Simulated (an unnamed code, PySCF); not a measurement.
This unnamed-code input computes a CAM-B3LYP/def2-TZVPD energy:

Input for the unnamed code:
```yaml
crystal:
  periodic: [false, false, false]
  atoms:
    - {symbol: Na, position_ang: [-2.23456934, -0.77125233, 0.02929713]}
    - {symbol: Na, position_ang: [2.23433441, -0.77220909, -0.02077203]}
    - {symbol: Na, position_ang: [0.00023493, 1.54346142, -0.00852510]}
basis:
  gaussian:
    orbitals: def2-TZVPD
hamiltonian:
  xc: {name: CAM-B3LYP}
magnetization: {spin_polarized: true, initial_magnetization: 1}
output: {forces: true}
```

Problem. Write an input for the same energy in PySCF and say what it gives.

Solution. 
```python
from pyscf import gto, scf, dft

mol = gto.M(
    atom='''
    Na   -2.23456934   -0.77125233    0.02929713
    Na    2.23433441   -0.77220909   -0.02077203
    Na    0.00023493    1.54346142   -0.00852510
    ''',
    basis='def2-tzvpd',
    charge=0,
    spin=1,
    verbose=4,
)

mf = dft.UKS(mol, xc='camb3lyp').density_fit(auxbasis='def2-universal-jkfit')
mf.grids.level = 3
mf.conv_tol = 1e-9
mf.max_cycle = 100
mf.max_memory = 1500
mf.kernel()
if not mf.converged:
    mf = mf.newton()
    mf.kernel(mf.make_rdm1())
for _ in range(2):
    mo, _, stable, _ = mf.stability(return_status=True)
    if stable:
        break
    mf.kernel(mf.make_rdm1(mo, mf.mo_occ))
mf.analyze()
```
It gives -486.83482 Eh, and the unnamed code -486.83477 Eh, a difference of 0.05 mEh, from the treatment of integrals and grids.

It need not be the lowest isomer of its formula.
